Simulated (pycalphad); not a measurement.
An equivalent pycalphad script:

```python
from pycalphad import Database, equilibrium, calculate, variables as v
import numpy as np
db = Database('COST507.tdb')
comps = ['AL', 'MG', 'VA']
phases = ['ALMG_BETA', 'ALMG_EPS', 'ALMG_GAMMA', 'FCC_A1', 'HCP_A3', 'LIQUID']
eq = equilibrium(db, comps, phases, {v.X('MG'): 0.0292, v.T: np.arange(1100, 349, -25), v.P: 101325, v.N: 1}, output=['HM', 'SM'])
```

CALPHAD calculation (pycalphad, COST 507 light-alloy database (1999)), 1 atm. The data set is of 1999 and partly superseded. Phase fractions are per mole of atoms. Diffusion is slow at the low end, where real alloys seldom reach equilibrium.

Results at three of the temperatures:

```
T = 950.00 K, P = 101325 Pa, N = 1 mol of atoms
G = -40287 J/mol, H = 29061 J/mol, S = 73.00 J/(mol K)  (SER reference)
chemical potentials (J/mol): Al -39266, Mg -74240
phase             fraction      x(Al)      x(Mg)
LIQUID              1.0000     0.9708     0.0292
```

```
T = 875.00 K, P = 101325 Pa, N = 1 mol of atoms
G = -35314 J/mol, H = 16455 J/mol, S = 59.16 J/(mol K)  (SER reference)
chemical potentials (J/mol): Al -34611, Mg -58677
phase             fraction      x(Al)      x(Mg)
FCC_A1              1.0000     0.9708     0.0292
```

```
T = 425.00 K, P = 101325 Pa, N = 1 mol of atoms
G = -12927 J/mol, H = 3417 J/mol, S = 38.46 J/(mol K)  (SER reference)
chemical potentials (J/mol): Al -12703, Mg -20352
phase             fraction      x(Al)      x(Mg)
FCC_A1              0.9882     0.9751     0.0249
ALMG_BETA           0.0118     0.6114     0.3886
```

Changes of the phase set, refined by bisection:

```
T (K)  phases above     phases below
-----  ------------  ---------------
920.2        liquid     fcc + liquid
891.2  fcc + liquid              fcc
442.3           fcc  ALMG_BETA + fcc
```

Database names, with the compositions (at.%) that they take in these runs: ALMG_BETA: Al 61 Mg 39. FCC_A1 is fcc.
